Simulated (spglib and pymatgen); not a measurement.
```cif
data_Ba4O40Pr8Ti12
_chemical_formula_sum 'Ba4 Pr8 Ti12 O40'
_space_group_name_H-M_alt 'Cmcm'
_space_group_IT_number 63
_space_group_name_Hall '-C 2c 2'
_cell_length_a 3.93427
_cell_length_b 28.66199
_cell_length_c 7.70464
_cell_angle_alpha 90.000
_cell_angle_beta 90.000
_cell_angle_gamma 90.000
loop_
_atom_site_label
_atom_site_type_symbol
_atom_site_symmetry_multiplicity
_atom_site_Wyckoff_symbol
_atom_site_fract_x
_atom_site_fract_y
_atom_site_fract_z
_atom_site_occupancy
Ba1 Ba 4 c 0.00000 0.25930 0.25000 1
Pr1 Pr 4 c 0.00000 0.42740 0.25000 1
Pr2 Pr 4 c 0.00000 0.57960 0.25000 1
Ti1 Ti 8 f 0.00000 0.14580 0.50410 1
Ti2 Ti 4 a 0.00000 0.00000 0.00000 1
O1 O 8 f 0.00000 0.20680 0.54270 1
O2 O 8 f 0.00000 0.36900 0.00710 1
O3 O 4 c 0.00000 0.01600 0.75000 1
O4 O 8 f 0.00000 0.06630 0.04960 1
O5 O 4 c 0.00000 0.12320 0.75000 1
O6 O 4 b 0.00000 0.50000 0.00000 1
O7 O 4 c 0.00000 0.14460 0.25000 1
```

Problem. Do the factor-group analysis of the Γ-point phonons.

Solution. Point group mmm, 32 atoms in the primitive cell, 96 modes. Γ = 14Ag + 10B1g + 4B2g + 14B3g + 6Au + 18B1u + 18B2u + 12B3u. Acoustic: B1u + B2u + B3u. IR active: 17B1u + 17B2u + 11B3u. Raman active: 14Ag + 10B1g + 4B2g + 14B3g. Silent: 6Au. (Labels as in phonopy's character tables, standard setting.)

Problem. State what symmetry allows for the dielectric, piezoelectric and elastic tensors.

Solution. 
| Quantity | Result |
|---|---|
| Point group | mmm |
| Centre of inversion | yes |
| Chiral (Sohncke) group | no |
| Spontaneous polarisation | forbidden |
| Dielectric tensor | 3 independent; non-zero ε11, ε22, ε33 |
| Piezoelectric tensor | all zero |
| Elastic tensor | 9 independent; non-zero C11, C12, C13, C22, C23, C33, C44, C55, C66 |

(Cartesian frame: a along x, b in the xy plane; Voigt indices.)

Coordinates from mp-557074 of the Materials Project (computed, not measured). (spglib and pymatgen; tolerance 0.01 Å.)
